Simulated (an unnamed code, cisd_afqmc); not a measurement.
System: AlF, charge 0, triplet. This triplet is an excited state, 3.3 eV above the singlet at CCSD(T)/cc-pV(5+d)Z (unnamed code). AlF (SMILES [F][Al], triplet).
B3LYP-D3(BJ)/def2-TZVP minimum from the unnamed code:
```xyz
2

Al     0.0000     0.0000    -0.6815
F      0.0000     0.0000     0.9844
```
Charge 0, spin multiplicity 3.

Total energies in cc-pV(T+d)Z, 10 correlated electrons, 6 frozen orbitals. UHF or UKS for unpaired electrons; spin-orbit terms are left out. Correlated methods leave the cores frozen. No relativity. AFQMC/CISD: phaseless, guided by CISD from CCSD amplitudes; bars are statistical, one sigma. Outlying blocks are dropped, and bars are widened where a walk drifts. Over all cases where full CI ran beside it in this data, AFQMC minus full CI had a median of +0.1 mEh and passed +0.4 mEh in a tenth of the cases. The spin of AlF ([F][Al], triplet) was assumed, and the state is the lowest solution found for it.

```
method         program         energy (Eh)  minus CCSDT(Q) (mEh)
----------  ----------  ------------------  --------------------
HF             unnamed          -341.38567                295.49
MP2            unnamed          -341.67070                 10.46
CCSD           unnamed          -341.67207                  9.09
CCSD(T)        unnamed          -341.68065                  0.50
CCSDT(Q)       unnamed          -341.68116                  0.00
AFQMC/CISD  cisd_afqmc  -341.6809 ± 0.0004             0.2 ± 0.4
```

Rough core times of the unnamed code's runs on a shared machine: CCSD(T) under 20 s, CCSDT(Q) 80 s.
